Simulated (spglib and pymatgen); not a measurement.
Simulated powder pattern, Fe Kα, λ = 1.93735 Å (kinematic, ideal powder, no thermal factors, no anomalous dispersion; the 14 strongest lines at most, above 1 %, up to 2θ = 90°):

```json
[
 {"2θ (°)": "23.37", "I/Imax (%)": "28"},
 {"2θ (°)": "23.98", "I/Imax (%)": "44"},
 {"2θ (°)": "29.90", "I/Imax (%)": "63"},
 {"2θ (°)": "32.72", "I/Imax (%)": "100"},
 {"2θ (°)": "34.14", "I/Imax (%)": "38"},
 {"2θ (°)": "36.18", "I/Imax (%)": "51"},
 {"2θ (°)": "36.35", "I/Imax (%)": "47"},
 {"2θ (°)": "41.44", "I/Imax (%)": "34"},
 {"2θ (°)": "44.25", "I/Imax (%)": "45"},
 {"2θ (°)": "48.18", "I/Imax (%)": "21"},
 {"2θ (°)": "52.32", "I/Imax (%)": "24"},
 {"2θ (°)": "57.63", "I/Imax (%)": "27"},
 {"2θ (°)": "59.82", "I/Imax (%)": "21"},
 {"2θ (°)": "60.94", "I/Imax (%)": "22"}
]
```

Task: To which candidate does the pattern belong?
(A) NdHg, Pm-3m (No. 221), a = b = c = 3.8167 Å, α = β = γ = 90.00°
(B) NbP, I4₁md (No. 109), a = b = 3.3498 Å, c = 11.4802 Å, α = β = γ = 90.00°
(C) P2Ru, Pnnm (No. 58), a = 5.1101 Å, b = 5.9002 Å, c = 2.8975 Å, α = β = γ = 90.00°
(D) NdP5, P2₁/m (No. 11), a = 5.0611 Å, b = 9.5654 Å, c = 5.4629 Å, α = γ = 90.00°, β = 102.15°

Result: D, NdP5, P2₁/m (No. 11), a = 5.0611 Å, b = 9.5654 Å, c = 5.4629 Å, α = γ = 90.00°, β = 102.15°

Other candidates: NbP, DFT-relaxed, Materials Project mp-9339; P2Ru, DFT-relaxed, Materials Project mp-1413; NdHg, DFT-relaxed, Materials Project mp-11467.

Structure: Materials Project mp-7332, relaxed with DFT. Analysis: spglib and pymatgen, 0.01 Å.
